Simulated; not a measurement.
# Fe(100) / 1 layer Al(100) / Fe(100): resistance against film thickness

How does the resistance across the layers grow with the film in Fe(100) / 1 layer Al(100) / Fe(100)?

Method: plane-wave DFT, PBE, PAW files, collinear spin; ballistic transport by layer matching (Landauer), zero bias; PAW set soft_1.

### 1. Set-up

The cell holds 14 atoms: 13 Fe and 1 Al. Cell: a = 2.866 Å, b = 2.866 Å, c = 20.650 Å, α = 90.0°, β = 90.0°, γ = 90.0°. It derives from Fe and Al. Regions: lead, 13 atoms (13 Fe); films, 1 atom (1 Al). The structure is stacked along c, and the current runs across the ab planes.

### 2. With 1 layer

The film is laid into the lead at the lead's in-plane lattice, and the cell closes on the lead's own image. The mesh across the current, 26×26, is finer than the density's, because channels open and close sharply across the zone. Energies from -1 to 1 eV in steps of 0.036 eV cover the slope of the Fermi function at 300 K, so the program can form a conductance.

Input file input.yaml:

```yaml
crystal:
  lattice:
    - [2.8665, 0.0, 0.0]
    - [0.0, 2.8665, 0.0]
    - [0.0, 0.0, 20.6503745808]
  atoms:
    - { symbol: Fe, position: [0.0, 0.0, 0.0347027603], spin: 3.0 }
    - { symbol: Fe, position: [0.5, 0.5, 0.104108281], spin: 3.0 }
    - { symbol: Fe, position: [0.0, 0.0, 0.1735138017], spin: 3.0 }
    - { symbol: Fe, position: [0.5, 0.5, 0.2429193224], spin: 3.0 }
    - { symbol: Fe, position: [0.0, 0.0, 0.3123248431], spin: 3.0 }
    - { symbol: Fe, position: [0.5, 0.5, 0.3817303637], spin: 3.0 }
    - { symbol: Al, position: [0.0, 0.0, 0.4652972397] }
    - { symbol: Fe, position: [0.5, 0.5, 0.5488641156], spin: 3.0 }
    - { symbol: Fe, position: [0.0, 0.0, 0.6182696363], spin: 3.0 }
    - { symbol: Fe, position: [0.5, 0.5, 0.6876751569], spin: 3.0 }
    - { symbol: Fe, position: [0.0, 0.0, 0.7570806776], spin: 3.0 }
    - { symbol: Fe, position: [0.5, 0.5, 0.8264861983], spin: 3.0 }
    - { symbol: Fe, position: [0.0, 0.0, 0.895891719], spin: 3.0 }
    - { symbol: Fe, position: [0.5, 0.5, 0.9652972397], spin: 3.0 }
magnetization:
  spin_polarized: true
kpoints:
  mp_grid: { grid: [13, 13, 2] }
hamiltonian:
  xc: pbe
  pseudopotentials: { kind: paw, paw: { folder: soft_1 } }
scf:
  occupations: { method: fermi_dirac, width: 0.1 }
output:
  transmission: { leads: [[0, 1]], kmesh: [26, 26], e_range: [-1.0, 1.0], de: 0.036 }
  write_potential: true
  write_density: true
  volumetric_format: npy
  elf: true
```

Run with:

```sh
> dft run input.yaml --threads 4 --pin off --max-ram 8192MiB --backend cpu --events-out ev --progress --plain --runs-dir out
```

Numbers of over 12 decimals in the logs are rounded to 6 here.

Log:

```text
Engine: dft, aarch64-unknown-linux-gnu
Pseudopotentials: kind: paw
Pseudopotential: Fe, paw, valence charge 16, recommended cutoff 420 eV (normal), soft_1/Fe.paw
Pseudopotential: Al, paw, valence charge 3, recommended cutoff 420 eV (normal), soft_1/Al.paw
Functional definition: PBE
  parameter kappa = 0.804
  parameter beta = 0.066725
  exchange = pbe_x(kappa = kappa, mu = beta*pi^2/3)
  correlation = pbe_c(beta = beta)
Crystal: 14 atoms, lattice volume = 169.680 Å³
Basis set: ecut = 420 eV, 3297 PW (Γ)
Bands: 150, of which v1, the nominal top of the filled ones, is band 106 counted from 1 (105 counted from 0)
Symmetry: 16 space group operations
Space group: P4/mmm (ITA 123), of the structure as read, at distance tolerance 5.5e-5 Å
Magnetic group: BNS 123.339 (UNI 999), of the structure as read, at distance tolerance 5.5e-5 Å
k-points: 56 of 338
Non-local potential: Fe, projectors of the file, l = 0: 3, l = 1: 2, l = 2: 3, l = 3: 1
Non-local potential: Al, projectors of the file, l = 0: 2, l = 1: 2, l = 2: 1
PAW form: soft (Blöchl's): semilocal exchange-correlation on the pseudo side does not see the compensation charge
PAW one-centre angular grid: Fe, 590 points (default); XC on 64 Gauss nodes
PAW one-centre angular grid: Al, 110 points (default); XC on 64 Gauss nodes
Initial density: superposition of atomic densities (chi_scale 0.1, normalization cell)
Starting moments: Σ|m| = 39 μB on 13 of 14 sites
Initial wavefunctions: pseudopotential atomic-orbital guess
Functional: x = pbe(κ = 0.804, μ = 0.219515), c = pbe(β = 0.066725)
SCF iter   1: F=—  HF=-58783.586252 eV  |F-HF|=—  |Δ(HF+E_count)|=         —  Δρ=1.03e-1 (↑1.03e-1 ↓4.08e-2)  dr2=1.42e1  dr2_m=5.29e0  M=28.352 μB ∫|m|=29.063 μB  β_m=0.30  ethr=3.10e-3  ⟨swp⟩=4.8  Hψ=54161  notcnv=0  defer=282
Mixer restart at iter 1: flushing history
preconditioner: auto → Kerker (q_TF=auto, 2.829 Å⁻¹)  [metal: Δε(μ)=0.004 eV  Ē_g=7.650 eV  σ=0.100 eV  W_gap=0.01  n_scr=62 (ndim 8)  ℏωp=29.5 eV  f_vac=0.000  D(μ)=15.69/eV (n_scr^D=186)]
spin=Collinear: Kerker preconditioning applied to the charge; magnetization (m = ρ↑ − ρ↓) channel mixes plain (no charge-response kernel on spin).
SCF iter   2: F=—  HF=-58777.930315 eV  |F-HF|=—  |Δ(HF+E_count)|=    5.66e0  Δρ=2.98e-2 (↑2.98e-2 ↓2.57e-2)  dr2=6.81e0  dr2_m=8.26e-1  M=30.337 μB ∫|m|=31.320 μB  β_m=0.36  ethr=3.10e-3  ⟨swp⟩=2.5  Hψ=27037  notcnv=0  defer=1937
SCF iter   3: F=—  HF=-58780.105074 eV  |F-HF|=—  |Δ(HF+E_count)|=    2.17e0  Δρ=1.73e-2 (↑1.20e-2 ↓1.73e-2)  dr2=6.95e0  dr2_m=2.48e-1  M=30.504 μB ∫|m|=31.752 μB  β_m=0.55  ethr=3.10e-3  ⟨swp⟩=1.5  Hψ=18536  notcnv=0  defer=1937
SCF iter   4: F=—  HF=-58784.132801 eV  |F-HF|=—  |Δ(HF+E_count)|=    4.03e0  Δρ=1.10e-2 (↑1.10e-2 ↓8.15e-3)  dr2=4.00e0  dr2_m=2.38e-2  M=29.985 μB ∫|m|=31.720 μB  β_m=0.62  ethr=3.10e-3  ⟨swp⟩=2.1  Hψ=20016  notcnv=0  defer=1962
SCF iter   5: F=—  HF=-58784.190389 eV  |F-HF|=—  |Δ(HF+E_count)|=   5.76e-2  Δρ=1.02e-2 (↑9.88e-3 ↓1.02e-2)  dr2=6.03e-1  dr2_m=7.15e-2  M=28.787 μB ∫|m|=30.679 μB  β_m=0.59  ethr=1.90e-3  ⟨swp⟩=2.0  Hψ=21069  notcnv=0  defer=2002
SCF iter   6: F=—  HF=-58784.252666 eV  |F-HF|=—  |Δ(HF+E_count)|=   6.23e-2  Δρ=9.69e-3 (↑9.69e-3 ↓4.63e-3)  dr2=1.88e-1  dr2_m=5.75e-2  M=28.762 μB ∫|m|=30.639 μB  β_m=0.80  ethr=2.86e-4  ⟨swp⟩=2.0  Hψ=24828  notcnv=0  defer=2000
SCF iter   7: F=—  HF=-58784.290402 eV  |F-HF|=—  |Δ(HF+E_count)|=         —  Δρ=4.52e-3 (↑4.52e-3 ↓2.70e-3)  dr2=1.72e-1  dr2_m=7.65e-3  M=28.755 μB ∫|m|=30.612 μB  β_m=0.80  ethr=8.89e-5  ⟨swp⟩=2.0  Hψ=24483  notcnv=0  defer=2003
SCF iter   8: F=—  HF=-58784.281147 eV  |F-HF|=—  |Δ(HF+E_count)|=   9.25e-3  Δρ=8.27e-4 (↑8.27e-4 ↓3.47e-4)  dr2=2.06e-3  dr2_m=1.53e-4  M=28.972 μB ∫|m|=30.813 μB  β_m=0.90  ethr=8.15e-5  ⟨swp⟩=1.7  Hψ=19331  notcnv=0  defer=2004
SCF iter   9: F=—  HF=-58784.281743 eV  |F-HF|=—  |Δ(HF+E_count)|=   5.96e-4  Δρ=7.44e-4 (↑7.44e-4 ↓6.60e-4)  dr2=4.66e-3  dr2_m=2.18e-4  M=28.961 μB ∫|m|=30.799 μB  β_m=0.90  ethr=9.76e-7  ⟨swp⟩=2.0  Hψ=24595  notcnv=0  defer=2003
[...]
SCF iter  11: F=—  HF=-58784.281615 eV  |F-HF|=—  |Δ(HF+E_count)|=   3.28e-5  Δρ=2.92e-4 (↑2.92e-4 ↓2.57e-4)  dr2=8.69e-4  dr2_m=4.32e-5  M=28.972 μB ∫|m|=30.811 μB  β_m=0.75  ethr=7.19e-7  ⟨swp⟩=2.1  Hψ=19788  notcnv=0  defer=2003
SCF iter  12: F=—  HF=-58784.281571 eV  |F-HF|=—  |Δ(HF+E_count)|=   4.39e-5  Δρ=9.96e-5 (↑9.96e-5 ↓5.03e-5)  dr2=8.99e-5  dr2_m=2.30e-6  M=28.963 μB ∫|m|=30.801 μB  β_m=0.64  ethr=4.12e-7  ⟨swp⟩=1.1  Hψ=17107  notcnv=0  defer=2003
SCF iter  13: F=—  HF=-58784.281571 eV  |F-HF|=—  |Δ(HF+E_count)|=   2.28e-7  Δρ=3.75e-5 (↑3.75e-5 ↓2.96e-5)  dr2=8.97e-6  dr2_m=1.60e-7  M=28.965 μB ∫|m|=30.803 μB  β_m=0.66  ethr=4.26e-8  ⟨swp⟩=1.4  Hψ=18600  notcnv=0  defer=2003
SCF iter  14: F=—  HF=-58784.281571 eV  |F-HF|=—  |Δ(HF+E_count)|=   1.99e-8  Δρ=2.58e-5 (↑2.58e-5 ↓1.40e-5)  dr2=3.02e-6  dr2_m=1.98e-7  M=28.966 μB ∫|m|=30.804 μB  β_m=0.81  ethr=4.25e-9  ⟨swp⟩=2.0  Hψ=20882  notcnv=0  defer=2003
SCF iter  15: F=—  HF=-58784.281571 eV  |F-HF|=—  |Δ(HF+E_count)|=   2.27e-7  Δρ=1.13e-5 (↑1.13e-5 ↓5.17e-6)  dr2=3.18e-7  dr2_m=4.77e-8  M=28.966 μB ∫|m|=30.803 μB  β_m=0.71  ethr=1.43e-9  ⟨swp⟩=2.0  Hψ=21641  notcnv=0  defer=2003
SCF iter  16: F=—  HF=-58784.281571 eV  |F-HF|=—  |Δ(HF+E_count)|=   2.80e-8  Δρ=7.42e-6 (↑7.42e-6 ↓2.99e-6)  dr2=1.69e-7  dr2_m=1.28e-8  M=28.966 μB ∫|m|=30.804 μB  β_m=0.58  ethr=1.51e-10  ⟨swp⟩=2.1  Hψ=26544  notcnv=0  defer=2003
SCF iter  17: F=—  HF=-58784.281571 eV  |F-HF|=—  |Δ(HF+E_count)|=   2.42e-8  Δρ=1.31e-6 (↑1.31e-6 ↓1.08e-6)  dr2=8.91e-9  dr2_m=8.20e-10  M=28.966 μB ∫|m|=30.804 μB  β_m=0.71  ethr=8.00e-11  ⟨swp⟩=2.0  Hψ=21507  notcnv=0  defer=2003
SCF iter  18: F=—  HF=-58784.281571 eV  |F-HF|=—  |Δ(HF+E_count)|=   4.23e-9  Δρ=3.94e-6 (↑1.30e-6 ↓3.94e-6)  dr2=1.03e-7  dr2_m=3.31e-9  M=28.966 μB ∫|m|=30.804 μB  β_m=0.86  ethr=4.22e-12  ⟨swp⟩=2.0  Hψ=21151  notcnv=0  defer=2003
SCF iter  19: F=—  HF=-58784.281571 eV  |F-HF|=—  |Δ(HF+E_count)|=   1.79e-9  Δρ=3.88e-6 (↑2.88e-6 ↓3.88e-6)  dr2=3.37e-7  dr2_m=1.95e-9  M=28.966 μB ∫|m|=30.804 μB  β_m=0.66  ethr=4.22e-12  ⟨swp⟩=2.0  Hψ=21343  notcnv=0  defer=2003  recentre
SCF iter  20: F=-58784.281571 eV  HF=-58784.281571 eV  |F-HF|=1.14e-8  |Δ(HF+E_count)|=   3.36e-9  Δρ=1.36e-6 (↑8.44e-7 ↓1.36e-6)  dr2=1.14e-8  dr2_m=1.92e-10  M=28.966 μB ∫|m|=30.804 μB  ethr=4.22e-12  ⟨swp⟩=7.6  Hψ=66323  notcnv=0
SCF 1 converged in 20 iterations: F = -58784.281571 eV  dr2 = 1.14e-8
  greatest PAW one-centre occupation: 1.001 electrons in one spin orbital (limit 2), on the Fe atom at site 7 (counted from 0), in its partial waves of l = 1
transmission: 693 of 6930 steps passed
transmission: 1386 of 6930 steps passed
[...]
transmission: 6930 of 6930 steps passed
SCF converged after 20 iterations
Magnetization: 28.9663 μB (119.9831 up, 91.0169 down)
Absolute magnetization: 30.8054 μB (∫|ρ↑−ρ↓|, with the PAW one-centre terms)
Spin contamination: 0.5725 ħ² per cell (⟨S²⟩ above its minimum at these occupations)
Per-site moments (μB) at R_I (Å): [(2.270879, 1.024016), (2.287268, 1.024016), (2.282835, 1.024016), (2.342917, 1.024016), (2.365340, 1.024016), (2.153817, 1.024016), (-0.091604, 1.098088), (2.153817, 1.024016), (2.365340, 1.024016), (2.342917, 1.024016), (2.282835, 1.024016), (2.287268, 1.024016), (2.270879, 1.024016), (2.271719, 1.024016)]
Free energy (F): -58784.281571 eV
Harris-Foulkes:  -58784.281571 eV  (|F-HF|=1.14e-8)
Internal energy: -58783.776945 eV  (E = F + TS)
E sigma→0 (E₀):  -58784.029258 eV
Entropy (-TS):   -0.504625 eV (-36.045 meV/atom)
Fermi energy:    16.639820 eV
--- Per-component energies (eV) ---
  E_band       = -3092.543822
  E_kinetic    = 4308.115100
  E_local      = -40429.579712  (includes V_loc(G=0)·N_el)
  E_nonlocal   = 3774.912435
  E_hartree    = 17678.088405
  E_xc         = -1471.790771
  E_vxc        = -1871.066026  (∫ρ·V_xc dr)
  E_paw        = -18434.514238  (= ΣΔE_a)
  E_vpaw       = -4231.088929  (= ΣTr[D̂ρ^β])
  E_aug_tail   = -0.013822  (compensation charges beyond the density's cutoff)
  E_ewald      = -24208.994343
  E_smearing   = -0.504625  (= −TS)
  E_closure    = 0.000000  (closes the sum)
  Σ components = -58784.281571   (vs F -58784.281571, Δ=0.00e0)
--- Band table (eV; the first three rows and the last of 112) ---
  k-point 0 ↑: bands = [... 102 lower, 15.4817, 15.5074, 15.5093, 15.5692, 15.6631, 15.6929, 15.7191, 15.7191, ... 40 higher]
  k-point 1 ↑: bands = [... 102 lower, 15.4807, 15.5092, 15.5126, 15.5892, 15.6103, 15.7686, 15.7686, 15.7722, ... 40 higher]
  k-point 2 ↑: bands = [... 102 lower, 15.4871, 15.4941, 15.5121, 15.5562, 15.6416, 15.6516, 15.6726, 15.7371, ... 40 higher]
  k-point 55 ↓: bands = [... 102 lower, 18.4517, 18.4751, 18.5175, 18.5888, 18.6028, 18.6106, 18.6165, 18.6204, ... 40 higher]
--- Transmission ---
  basis      : 69 plane waves across, 33 finite elements along
  points     : 105, standing for a mesh of 26 x 26
  filling    : by the input's occupations and mesh, since the crystals that have channels conduct as metals do. If one of these is a semiconductor, that mesh has misplaced its level
  energies   : 56 from -1.000000 to 0.980000 eV about the Fermi level, 0.036000 eV apart; the leads are filled to 0.000000 eV, and channels, transmission and decay are at 0.008000 eV
  crystal 0  : Fe2, at the sites [0, 1], period 2.8665 Å, over 18.63 Å; its Hamiltonian steps by up to 8.7 meV
    offset         : up to 0.0000 Å between an atom of the period and one for which it stands
    filled         : 11.8 meV over the level at which it is neutral
    channels       : 1.985207e0 up, 8.964497e-1 down
    conductance    : 1.3607e15 S/m² at 300 K; may be off by some 0.0 % by where its bands' edges are placed, 3.0 % from the k-mesh, 1.1 % from the distance to neutral
    slowest decay  : 0.0639 /Å at (0.4615, 0.1154)
  junction   : crystal 0 to crystal 0, 0.00 to 17.78 Å
    transmission   : 7.836762e-1 up, 6.858485e-2 down
    conductance    : 4.0837e14 S/m² at 300 K (4.2325e14 on every other point, 4.0674e14 on every other energy)
    error estimate : 0.4 % from the energy spacing and 1.0 % from band edges of the leads and from resonances (wavevectors taken as independent; lower de), 4.3 % from the k-mesh, 5.4 % from the steps of its leads' Hamiltonians or their offsets (lay more layers), 0.8 % from the distance to neutral
    resistance     : 1.5345e-3 Ω µm² beyond half of each lead's own
```

It took 11 min on 4 threads of Arm Neoverse V1, shared host; peak memory 2.2 GiB.

Reading the cycles: dr2 is the Hartree energy of the density residual (eV), the measure of convergence; HF is the Harris–Foulkes estimate of the energy, which meets the free energy F at convergence.

Numbers from this step:

```yaml
free_energy: -58784.2816 eV
energy_at_zero_smearing: -58784.0293 eV
fermi_energy: 16.64 eV
magnetization: 28.97 μB
absolute_magnetization: 30.81 μB
cell_area: 8.217 Å²
step_of_the_lead_s_potential: 8.7 meV
ballistic_conductance_of_the_lead: 1.36e15 S/m²
estimated_errors_of_the_lead_s_conductance: 0, 3, 1.1 % (band edges, k-mesh, distance from neutral)
lead_conductance_per_cell: 1.443 G₀
conductance_of_the_junction: 4.08e14 S/m²
junction_conductance_per_cell: 0.4331 G₀
estimated_errors_of_the_junction_s_conductance: 0.4, 1, 4.3, 5.4, 0.8 % (energy step, band edges, k-mesh, leads' steps, distance from neutral)
area_resistance_that_the_stack_adds_contact_term_taken_off_spin_by_spin: 1.534 fΩ m²
```

Per spin. The transmission, zone mean by energy, zero at the Fermi level:

```
energy (eV)   T up  T down
     -1.000  0.654   0.557
     -0.964  0.613   0.595
     -0.892  0.696   0.613
     -0.856  0.823   0.621
     -0.820  0.847   0.595
     -0.784  0.823   0.565
     -0.748  0.781   0.527
     -0.676  0.752   0.489
     -0.640  0.763   0.466
     -0.568  0.781   0.421
     -0.532  0.778   0.412
     -0.460  0.775   0.363
     -0.424  0.770   0.340
     -0.352  0.760   0.283
     -0.316  0.763   0.259
     -0.244  0.780   0.267
     -0.208  0.788   0.271
     -0.136  0.776   0.208
     -0.100  0.794   0.143
     -0.064  0.801   0.105
     -0.028  0.798  0.0844
      0.008  0.784  0.0686
      0.080  0.766  0.0812
      0.116  0.761  0.0727
      0.188  0.758  0.0665
      0.224  0.752  0.0562
      0.296  0.748  0.0426
      0.332  0.753  0.0377
      0.404  0.758  0.0331
      0.440  0.764  0.0335
      0.512  0.792  0.0323
      0.548  0.806  0.0333
      0.620  0.832  0.0438
      0.656  0.827  0.0543
      0.728  0.835  0.0719
      0.764  0.836  0.0898
      0.836  0.842   0.106
      0.872  0.844  0.0986
      0.944  0.837   0.112
      0.980  0.843   0.113
```

Per spin. Open channels, zone mean against energy, zero at the Fermi level:

```
energy (eV)  lead up  lead down
     -1.000     2.75       2.37
     -0.928     2.73       2.26
     -0.856     2.73       2.64
     -0.784     2.48       2.76
     -0.712     2.45       2.63
     -0.676     2.38       2.58
     -0.604     2.34       2.46
     -0.532     2.32       2.15
     -0.460     2.26       2.00
     -0.388     2.21       1.76
     -0.316     2.22       1.39
     -0.244     2.13       1.13
     -0.172     2.14       1.01
     -0.100     2.11      0.950
     -0.028     2.09      0.920
      0.008     1.99      0.896
      0.080     1.83      0.855
      0.152     1.44      0.885
      0.224     1.26      0.831
      0.296     1.06      0.885
      0.368    0.990      0.926
      0.440     1.00      0.956
      0.512     1.03       1.03
      0.584     1.09       1.08
      0.656     1.10       1.24
      0.692     1.11       1.27
      0.764     1.12       1.56
      0.836     1.13       1.80
      0.908     1.13       1.96
      0.980     1.14       2.11
```

Transmission over k1 and k2. At 0.0080 eV from the Fermi level, spin up.

Values, 12 rows by 16 columns, each cell a mean:
```
1.24 0.69 0.26 0.86 0.96 0.78 0.41 0.20 0.16 0.26 0.49 0.94 0.94 0.63 0.30 0.98
0.57 0.38 0.62 0.83 0.93 0.99 0.97 0.97 0.94 0.95 0.98 0.97 0.90 0.76 0.51 0.33
0.44 0.89 0.87 0.91 0.95 0.98 0.98 0.97 0.98 0.97 0.98 0.97 0.94 0.90 0.86 0.95
0.27 0.90 0.97 0.97 0.97 0.96 0.93 0.91 0.90 0.91 0.94 0.97 0.97 0.97 0.97 0.80
0.10 0.45 0.95 0.99 0.96 0.92 0.87 0.83 0.82 0.84 0.89 0.94 0.97 1.00 0.80 0.32
0.25 0.24 0.94 0.99 0.95 0.89 0.83 0.79 0.78 0.80 0.85 0.92 0.97 0.99 0.73 0.10
0.30 0.28 0.96 0.99 0.95 0.90 0.84 0.80 0.79 0.81 0.86 0.92 0.96 0.99 0.76 0.18
0.12 0.69 0.98 0.99 0.97 0.94 0.90 0.87 0.85 0.88 0.91 0.95 0.98 0.99 0.92 0.48
0.38 0.95 0.94 0.95 0.96 0.97 0.95 0.94 0.94 0.94 0.96 0.97 0.96 0.94 0.94 0.97
0.50 0.70 0.78 0.87 0.94 0.98 0.99 0.99 0.99 0.99 0.99 0.97 0.92 0.84 0.74 0.74
0.82 0.31 0.44 0.79 0.92 0.98 0.75 0.63 0.60 0.63 0.87 0.97 0.89 0.67 0.32 0.41
1.41 1.07 0.48 0.60 0.53 0.33 0.17 0.31 0.18 0.21 0.14 0.50 0.54 0.56 0.64 1.28
```
Columns: k1 (b1) from -0.5 to 0.462; rows upwards: k2 (b2) from -0.5 to 0.462.

Open channels over k1 and k2. At 0.0080 eV from the Fermi level, spin up.

Values, 12 rows by 16 columns, each cell a mean:
```
1.97 1.51 1.33 1.96 1.36 1.00 1.25 2.60 2.97 2.11 1.00 1.02 1.72 1.79 1.24 1.75
1.67 1.57 2.00 2.00 1.97 1.33 1.46 2.76 2.85 2.60 1.00 1.69 2.00 2.00 1.91 1.33
1.06 1.80 2.00 2.00 2.00 1.86 1.71 3.00 3.00 2.73 1.48 1.98 2.00 2.00 1.95 1.77
0.38 1.04 1.48 1.79 2.00 2.00 2.27 3.06 3.00 2.94 2.00 2.00 1.98 1.69 1.25 1.00
0.38 1.59 1.77 1.82 2.27 2.41 2.18 2.39 2.44 2.51 2.00 2.59 2.05 1.77 1.77 1.30
2.80 2.89 2.79 3.00 3.01 3.01 2.46 3.20 3.85 2.59 2.71 3.04 3.00 3.00 2.72 2.91
1.88 2.56 2.63 2.85 2.93 2.96 2.28 2.92 2.97 2.78 2.25 3.17 2.87 2.85 2.56 2.28
0.38 1.00 1.08 1.30 1.88 2.00 2.07 2.50 2.85 2.33 2.00 2.00 1.70 1.15 1.02 1.00
0.47 1.30 1.86 2.00 2.00 2.00 2.16 3.12 3.00 3.00 1.89 2.00 2.00 2.00 1.63 1.23
1.60 1.93 2.00 2.00 2.00 1.64 1.50 3.00 3.00 2.69 1.12 1.94 2.00 2.00 2.00 1.81
1.76 1.28 1.82 2.00 1.70 1.08 1.46 2.72 2.82 2.59 1.00 1.28 1.88 2.00 1.57 1.30
2.00 1.87 1.50 1.68 0.70 0.54 0.57 2.40 2.89 1.31 0.54 0.54 0.98 1.79 1.58 1.97
```
Columns: k1 (b1) from -0.5 to 0.462; rows upwards: k2 (b2) from -0.5 to 0.462.

Transmission over k1 and k2. At 0.0080 eV from the Fermi level, spin down.

Values, 12 rows by 16 columns, each cell a mean:
```
0.59 0.15 0.00 0.00 0.00 0.00 0.05 0.25 0.21 0.19 0.00 0.00 0.00 0.00 0.03 0.26
0.00 0.00 0.00 0.00 0.00 0.01 0.01 0.02 0.02 0.02 0.01 0.00 0.00 0.00 0.00 0.00
0.00 0.00 0.00 0.00 0.04 0.10 0.04 0.01 0.04 0.01 0.06 0.09 0.01 0.00 0.00 0.00
0.00 0.00 0.00 0.05 0.14 0.13 0.07 0.06 0.11 0.04 0.10 0.15 0.11 0.02 0.00 0.00
0.18 0.07 0.01 0.02 0.04 0.06 0.06 0.06 0.12 0.04 0.07 0.05 0.04 0.01 0.03 0.09
0.43 0.18 0.02 0.01 0.06 0.10 0.11 0.09 0.14 0.10 0.10 0.10 0.04 0.01 0.06 0.26
0.48 0.18 0.03 0.01 0.02 0.06 0.05 0.08 0.09 0.06 0.06 0.05 0.01 0.01 0.07 0.25
0.01 0.00 0.00 0.05 0.10 0.10 0.08 0.06 0.12 0.04 0.10 0.10 0.08 0.02 0.00 0.00
0.00 0.00 0.00 0.02 0.11 0.14 0.05 0.03 0.08 0.02 0.09 0.15 0.07 0.00 0.00 0.00
0.00 0.00 0.00 0.00 0.00 0.05 0.02 0.01 0.02 0.01 0.04 0.03 0.00 0.00 0.00 0.00
0.13 0.02 0.00 0.00 0.00 0.00 0.02 0.09 0.07 0.08 0.00 0.00 0.00 0.00 0.00 0.06
1.03 0.37 0.00 0.00 0.00 0.00 0.10 0.48 0.35 0.36 0.01 0.00 0.00 0.00 0.07 0.61
```
Columns: k1 (b1) from -0.5 to 0.462; rows upwards: k2 (b2) from -0.5 to 0.462.

Spin density in the ca plane at fractional y = 0.000, with atoms of Fe and Al within 0.2 Å of it.

Ten even steps from '0' (0.0 e/Å³) to '9' (4.4 e/Å³), each cell a mean:
```
74000004630000146200000000000000374000004630
10000000100000011000000000000000010000001100
00000000000000000000000000000000000000000000
00000000000000000000000000000000000000000000
00000000000000000000000000000000000000000000
00000000000000000000000000000000000000000000
42000002410000024100000000000000142000002410
95100015951000179400000000000000596100016950
```
Columns run along c (16.0 Å, from fractional 0.04 to 0.81 of the cell), rows up along a (2.9 Å). Atoms in or near the plane, at fractional coordinates: Fe at (0.17, 0.00), Fe at (0.31, 0.00), Al at (0.47, 0.00), Fe at (0.62, 0.00), Fe at (0.76, 0.00).

Electrostatic potential energy in the ca plane at fractional y = 0.000, with atoms of Fe and Al within 0.2 Å of it. With pseudopotentials it is smooth inside the atoms' cores, unlike the true potential.

Values in eV, 5 rows by 16 columns, each cell a mean:
```
-27  15 -14 -21  16 -21 -14  17   7   7  17  -7 -27  15 -15 -21
  8  18  12  10  18  10  12  18  12  11  18  14   9  18  12  10
 18  18  18  18  18  18  18  18  17  16  18  18  17  18  18  18
 -3  17   5   1  18   0   5  18   8   7  18   8  -3  17   4   1
-33  14 -19 -27  15 -27 -19  17   8  10  16 -12 -33  14 -20 -26
```
Columns run along c (16.0 Å, from fractional 0.04 to 0.81 of the cell; values clipped at the 3rd and 97th percentile), rows up along a (2.9 Å). Atoms in or near the plane, at fractional coordinates: Fe at (0.17, 0.00), Fe at (0.31, 0.00), Al at (0.47, 0.00), Fe at (0.62, 0.00), Fe at (0.76, 0.00).

[end of part 1 of 3]

[Logs are printed without paths, hosts, clocks, repeated set-up lines and the standing remarks that a program may print on its own settings, such as how far it seeks lower states.]

[Hosts, paths, dates, database ids (printed as entryN), source tags and the programs' standing remarks are cut or masked in the printed files.]
